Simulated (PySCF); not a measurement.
Gas-phase reaction: 2 COS + 2 CH3OCH3 → 2 SO2 + C3H4 (propyne) + C3H8

Energies from PySCF (xtb for GFN2), thermal terms from the rigid-rotor harmonic-oscillator model, ideal gas at 1 bar. 'Table' is the NASA 1993 thermochemical table (part measured, part estimated). † marks an energy on the PBE0/def2-TZVP geometry and frequencies; other levels use their own. CCSD(T) freezes the core. All species are closed-shell singlets. For this reaction the table lies outside the span of B3LYP, CCSD(T), M06-2X, MP2, PBE0, r2SCAN, ωB97M-V, ωB97X-V in their largest bases here; which side is off was not settled. CCSD(T) isn't extrapolated to the basis-set limit. Warning, large T1 diagnostic: COS, SO2 (CCSD(T)/def2-SVP†).

```csv
level,"ΔH°(298 K), kJ"
table,131.2
BLYP/def2-TZVP†,(withheld)
CCSD(T)/def2-SVP†,(withheld)
GFN2-xTB,(withheld)
M06-2X/def2-TZVP†,235.3
r2SCAN/def2-TZVP†,195.8
LDA/def2-TZVP†,(withheld)
ωB97M-V/def2-TZVP†,184.8
```

**Question.** What belongs in the gaps?

**Answer.** 
- BLYP/def2-TZVP†, ΔH°(298 K), kJ: 194.4
- CCSD(T)/def2-SVP†, ΔH°(298 K), kJ: 423.9
- GFN2-xTB, ΔH°(298 K), kJ: 164.7
- LDA/def2-TZVP†, ΔH°(298 K), kJ: 177.3
